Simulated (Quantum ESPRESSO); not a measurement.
```xyz
10
Lattice="0.0000 5.7578 5.5868 5.7578 0.0000 5.5868 5.7578 5.7578 0.0000" Properties=species:S:1:pos:R:3 pbc="T T T"
Rb     8.6367     8.6367     8.3802
Rb     2.8789     2.8789     2.7934
Rb     5.7578     5.7578     5.5868
Sb     0.0000     0.0000     0.0000
Cl     2.6628     5.7578     5.5868
Cl     8.8528     5.7578     5.5868
Cl     5.7578     2.6628     5.5868
Cl     5.7578     8.8528     5.5868
Cl     5.7578     5.7578     2.6131
Cl     5.7578     5.7578     8.5605
```
The cell was made here from a computed Materials Project entry: strained by -2 % along the cube axis and by +1 % across it, atoms relaxed (PBE without dispersion, pw.x of a modified build of Quantum ESPRESSO, symmetry kept). The parent is Rb3SbCl6 in Fm-3m; whether this form has been observed was not checked. Stability against distortions was not tested.

A lattice sum over point charges, one formal value an element (Rb +1, Sb +3, Cl -1), with no Sternheimer factor, costs far less than a self-consistent run. Taken along the main axis of each site's self-consistent tensor, it gives:

| site | V along that axis, point charges (a.u.) |
|---|---|
| Rb2 (atom 3) | -0.002 |
| Sb (atom 4) | -0.002 |
| Cl1 (atoms 5, 6, 7, 8) | 0.040 |
| Cl2 (atoms 9, 10) | 0.045 |

**Question.** How do the values of a PBE PAW density (pw.x of Quantum ESPRESSO, JTH datasets) with the all-electron reconstruction of Petrilli and co-workers compare?

**Answer.** 
```csv
site,"Vzz, PAW (a.u.)",PAW over point charges
Rb2,-0.195,–
Sb,-0.273,–
Cl1,0.927,23
Cl2,0.884,20
```
  Cores are frozen. Against all-electron runs on small test molecules, this scheme's |Vzz| missed by −3 to −9 % on Cl. Rb, Sb had no test against all-electron runs. Spin–orbit coupling is left out, a limit on Sb.
